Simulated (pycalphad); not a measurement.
## Effect of Y content in Mg-Y

CALPHAD calculation (pycalphad, COST 507 light-alloy database (1999)), 1 atm. These are 1990s assessments: newer ones move some temperatures and phases. Amounts are mole fractions of atoms. Kinetics are ignored, which matters at the lower temperatures.

| alloy | liquidus (K) | first solid | solidus (K) | phases at 350 K |
|---|---|---|---|---|
| Mg-0.25Y (at.%) | 921 | HCP_A3 | 915 | HCP_A3 0.99, MG24Y5 0.01 |
| Mg-0.99Y (at.%) | 916 | HCP_A3 | 896 | HCP_A3 0.94, MG24Y5 0.06 |
| Mg-1.49Y (at.%) | 912 | HCP_A3 | 887 | HCP_A3 0.91, MG24Y5 0.09 |
| Mg-1.98Y (at.%) | 908 | HCP_A3 | 878 | HCP_A3 0.88, MG24Y5 0.12 |
| Mg-2.97Y (at.%) | (withheld) | HCP_A3 | (withheld) | (withheld) |
| Mg-3.96Y (at.%) | 890 | HCP_A3 | 851 | HCP_A3 0.76, MG24Y5 0.24 |

Question: Some entries are withheld; supply them.

Answer: 
- Mg-2.97Y (at.%), liquidus (K): 899
- Mg-2.97Y (at.%), solidus (K): 863
- Mg-2.97Y (at.%), phases at 350 K: HCP_A3 0.82, MG24Y5 0.18

Database names, with the compositions (at.%) that they take in these runs: MG24Y5: Mg 84-86 Y 14-16. HCP_A3 is hcp.
